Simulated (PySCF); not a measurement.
CH6AsBO2, SMILES [AsH2]B(OC)O.

The structure is a stationary point at PBE-D3(BJ)/def2-SVP. This is a generated structure with no PubChem entry under its InChIKey; it may be hypothetical. The values are those of a single conformer.

Computed with PySCF 2.14.0 with PBE-D3(BJ)/def2-SVP.

Frequencies are harmonic and unscaled.

A small imaginary wavenumber (i) marks a very flat motion, where grid noise or a shallow saddle decides the sign.

Computed normal modes with their intensities:
| mode | ν (cm⁻¹) | IR (km/mol) | moving atoms (share of kinetic energy) |
|---|---|---|---|
| 1 | 13i | 0.2 | H 96 % |
| 2 | 82 | 0.4 | H 87 %, O 10 % |
| 3 | 134 | 5.6 | O 38 %, H 27 %, C 22 %, B 10 % |
| 4 | 163 | 1.0 | O 34 %, C 21 %, H 20 %, B 14 %, As 11 % |
| 5 | 250 | 11.2 | O 53 %, C 23 %, H 21 % |
| 6 | 289 | 0.9 | As 37 %, O 35 %, C 13 %, H 9 % |
| 7 | 430 | 40.1 | H 47 %, B 34 %, O 18 % |
| 8 | 534 | 51.3 | H 87 %, O 9 % |
| 9 | 632 | 6.3 | O 62 %, B 20 %, H 17 % |
| 10 | 657 | 14.8 | H 85 % |
| 11 | 670 | 10.3 | H 57 %, B 35 % |
| 12 | 919 | 92.9 | H 55 %, O 18 %, C 15 %, B 12 % |
| 13 | 953 | 35.8 | H 96 % |
| 14 | 1037 | 54.2 | H 34 %, O 31 %, C 29 % |
| 15 | 1128 | 0.3 | H 76 %, C 19 % |
| 16 | 1150 | 35.7 | H 69 %, C 19 % |
| 17 | 1217 | 402.7 | B 50 %, O 40 % |
| 18 | 1365 | 212.7 | H 48 %, B 31 %, O 11 %, C 10 % |
| 19 | 1417 | 8.3 | H 97 % |
| 20 | 1417 | 8.9 | H 97 % |
| 21 | 1467 | 145.6 | H 43 %, B 35 %, O 19 % |
| 22 | 2109 | 109.1 | H 99 % |
| 23 | 2147 | 78.2 | H 99 % |
| 24 | 2956 | 56.6 | H 97 % |
| 25 | 3039 | 24.4 | H 90 %, C 10 % |
| 26 | 3072 | 19.5 | H 90 %, C 10 % |
| 27 | 3770 | 62.9 | H 94 % |
